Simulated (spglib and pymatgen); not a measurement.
This cell was written in a non-standard basis with a shifted origin.

```
Cr2CdSe4
1.0
    5.21003    -5.50042     1.07836
   -0.95150     8.42756    -6.72271
   -2.15723     4.42823     5.85654
Cd Cr Se
2 4 8
Direct
  0.39512   0.45928   0.63824
  0.39512   0.20928   0.13824
  0.89512   0.33428   0.88824
  0.89512   0.83428   0.38824
  0.39512   0.83428   0.88824
  0.39512   0.83428   0.38824
  0.83576   0.03976   0.35856
  0.83576   0.06944   0.85856
  0.95448   0.59912   0.91792
  0.39512   0.59912   0.35856
  0.39512   0.59912   0.91792
  0.95448   0.62880   0.41792
  0.39512   0.06944   0.41792
  0.39512   0.06944   0.85856
```

Q: Determine the space group and list the independent atoms.

A: Cubic, point group m-3m, Pearson symbol cF56, spinel structure; the primitive cell holds 14 atoms. Sites, in one of the equivalent choices of origin:

Space group Fd-3m, origin choice 1 (No. 227); a = b = c = 10.8224 Å, α = β = γ = 90.00°

```
atom  site  symmetry       x       y       z
----  ----  --------  ------  ------  ------
Cr     16d      .-3m  0.6250  0.6250  0.6250
Cd      8a      -43m  0.0000  0.0000  0.0000
Se     32e       .3m  0.3898  0.3898  0.3898
```

Coordinates from mp-22605 of the Materials Project (computed, not measured). Worked out with spglib and pymatgen to 0.01 Å.
